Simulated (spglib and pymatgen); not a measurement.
**NaSb in P2₁/c**

```cif
data_Na8Sb8
_chemical_formula_sum 'Na8 Sb8'
_space_group_name_H-M_alt 'P21/c'
_space_group_IT_number 14
_space_group_name_Hall '-P 2ybc'
_cell_length_a 6.78525
_cell_length_b 6.34243
_cell_length_c 12.47048
_cell_angle_alpha 90.000
_cell_angle_beta 117.241
_cell_angle_gamma 90.000
loop_
_space_group_symop_operation_xyz
  'x, y, z'
  '-x, -y, -z'
  '-x, y+1/2, -z+1/2'
  'x, -y+1/2, z+1/2'
loop_
_atom_site_label
_atom_site_type_symbol
_atom_site_symmetry_multiplicity
_atom_site_Wyckoff_symbol
_atom_site_fract_x
_atom_site_fract_y
_atom_site_fract_z
_atom_site_occupancy
Na1 Na 4 e 0.23158 0.33594 0.04188 1
Na2 Na 4 e 0.76977 0.09740 0.17296 1
Sb1 Sb 4 e 0.29102 0.83676 0.10476 1
Sb2 Sb 4 e 0.30766 0.09518 0.29771 1
```

Question: Do the factor-group analysis of the Γ-point phonons.

Answer: Point group 2/m, 16 atoms in the primitive cell, 48 modes. Γ = 12Ag + 12Bg + 12Au + 12Bu. Acoustic: Au + 2Bu. IR active: 11Au + 10Bu. Raman active: 12Ag + 12Bg. Silent: none. (Labels as in phonopy's character tables, standard setting.)

The structure is the DFT-relaxed one (GGA, GGA+U or r2SCAN) of Materials Project entry mp-7944. Analysis: spglib and pymatgen, 0.01 Å.
